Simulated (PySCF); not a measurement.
Gas-phase reaction: 4 SiHF + 2 HCl = 2 SiH3 + SiF2 + SiCl2F2

Method: PySCF energies (xtb for GFN2) plus ideal-gas RRHO corrections (1 bar). † marks an energy on the PBE0/def2-TZVP geometry and frequencies; other levels use their own. CCSD(T) freezes the core. 6-31G* has spherical d functions here. Open shells (unrestricted): SiH3 (multiplicity 2); the rest are closed-shell singlets. GFN2 has no spin-polarisation term. B3LYP is the form with VWN-RPA correlation. SiHF: computed as isolated molecules; such fragments, hydroxides, amides, oligomers or adducts are transient or little studied in the gas. CCSD(T) isn't extrapolated to the basis-set limit; its ΔH°(298 K) is -536.5 kJ in def2-SVP and -557.1 kJ in def2-TZVPP. The harmonic model lacks anharmonicity and excited electronic states, which grow with temperature; levels with a mode under 35 cm⁻¹ are left out.

ΔH° and ΔS° at 298 K: B3LYP/6-31G* -568 kJ, -316 J/K; BLYP/def2-TZVP† -498 kJ, -316 J/K; CCSD(T)/def2-SVP† -537 kJ, -316 J/K; GFN2-xTB -374 kJ, -302 J/K.

Task: With the heat capacities included, give log10 K (1 bar) at 500, 600, 1600, 2000, 2500 K from B3LYP/6-31G*, BLYP/def2-TZVP†, CCSD(T)/def2-SVP†, GFN2-xTB.

Result: 
| T (K) | B3LYP/6-31G* | BLYP/def2-TZVP† | CCSD(T)/def2-SVP† | GFN2-xTB |
|---|---|---|---|---|
| 500 | 42.8 | 35.5 | 39.6 | 23.3 |
| 600 | 33.0 | 26.9 | 30.2 | 16.9 |
| 1600 | 2.6 | 0.3 | 1.5 | -2.9 |
| 2000 | -1.0 | -2.8 | -1.8 | -5.1 |
| 2500 | -3.7 | -5.2 | -4.4 | -6.9 |
